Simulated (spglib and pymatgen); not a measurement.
Space group Fd-3m, origin choice 1 (No. 227); a = b = c = 10.0086 Å, α = β = γ = 90.00°

| atom | site | symmetry | x | y | z |
|---|---|---|---|---|---|
| Al | 16c | .-3m | 0.1250 | 0.1250 | 0.1250 |
| Zn | 8b | -43m | 0.5000 | 0.5000 | 0.5000 |
| S | 32e | .3m | 0.3656 | 0.3656 | 0.3656 |

### Question
List the strongest reflections for Cu Kα1 radiation (λ = 1.54056 Å).

### Answer
Simulated powder pattern, Cu Kα1, λ = 1.54056 Å (kinematic, ideal powder, no thermal factors, no anomalous dispersion; the 30 strongest lines at most, above 1 %, up to 2θ = 90°):

| 2θ (°) | d (Å) | I/Imax (%) | hkl |
|---|---|---|---|
| 15.32 | 5.778 | 1.9 | (111) |
| 25.15 | 3.539 | 68 | (220) |
| 29.58 | 3.018 | 90 | (311) |
| 30.92 | 2.889 | 29 | (222) |
| 35.86 | 2.502 | 30 | (400) |
| 39.20 | 2.296 | 14 | (331) |
| 44.30 | 2.043 | 26 | (422) |
| 47.14 | 1.926 | 50 | (511)+(333) |
| 51.62 | 1.769 | 100 | (440) |
| 58.25 | 1.583 | 10 | (620) |
| 60.62 | 1.526 | 11 | (533) |
| 61.39 | 1.509 | 7.2 | (622) |
| 64.44 | 1.445 | 5.4 | (444) |
| 66.68 | 1.401 | 2.9 | (711)+(551) |
| 70.33 | 1.337 | 15 | (642) |
| 72.48 | 1.303 | 17 | (553)+(731) |
| 76.00 | 1.251 | 14 | (800) |
| 78.09 | 1.223 | 4.4 | (733) |
| 81.54 | 1.180 | 7.3 | (822)+(660) |
| 83.60 | 1.156 | 13 | (751)+(555) |
| 84.28 | 1.148 | 2.6 | (662) |
| 87.00 | 1.119 | 6.8 | (840) |
| 89.04 | 1.099 | 2.2 | (753)+(911) |

The structure is the DFT-relaxed one (GGA, GGA+U or r2SCAN) of Materials Project entry mp-4842. (spglib and pymatgen; tolerance 0.01 Å.)
